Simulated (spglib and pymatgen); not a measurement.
La(BO₂)₃: one structure

```
CELL_PARAMETERS angstrom
      4.97040    -4.09033     0.00000
      4.97040     4.09033     0.00000
     -3.90389     0.00000     5.18444
ATOMIC_POSITIONS crystal
  La 0.79995 0.20005 0.25000
  La 0.20005 0.79995 0.75000
  B  0.22229 0.77771 0.25000
  B  0.77771 0.22229 0.75000
  B  0.20405 0.34229 0.91850
  B  0.79595 0.65771 0.08150
  B  0.65771 0.79595 0.58150
  B  0.34229 0.20405 0.41850
  O  0.21042 0.58394 0.01020
  O  0.78958 0.41606 0.98980
  O  0.41606 0.78958 0.48980
  O  0.58394 0.21042 0.51020
  O  0.00888 0.77926 0.28453
  O  0.99112 0.22074 0.71547
  O  0.22074 0.99112 0.21547
  O  0.77926 0.00888 0.78453
  O  0.38230 0.21310 0.00177
  O  0.61770 0.78690 0.99823
  O  0.78690 0.61770 0.49823
  O  0.21310 0.38230 0.50177
```

**Question.** Give the reciprocal lattice vectors (with 2π) and the volume of the Brillouin zone.

**Answer.** rows in 1/Å:
```
 0.6321  -0.7681   0.4759
 0.6321   0.7681   0.4759
 0.0000   0.0000   1.2119
```

Zone volume 1.177 Å⁻³.

**Question.** Reduce the Γ-centred 8×8×9 Monkhorst–Pack mesh by symmetry and time reversal: how many points are left?

**Answer.** 165 of 576.

The structure is the DFT-relaxed one (GGA, GGA+U or r2SCAN) of Materials Project entry mp-4658. Worked out with spglib and pymatgen to 0.01 Å.
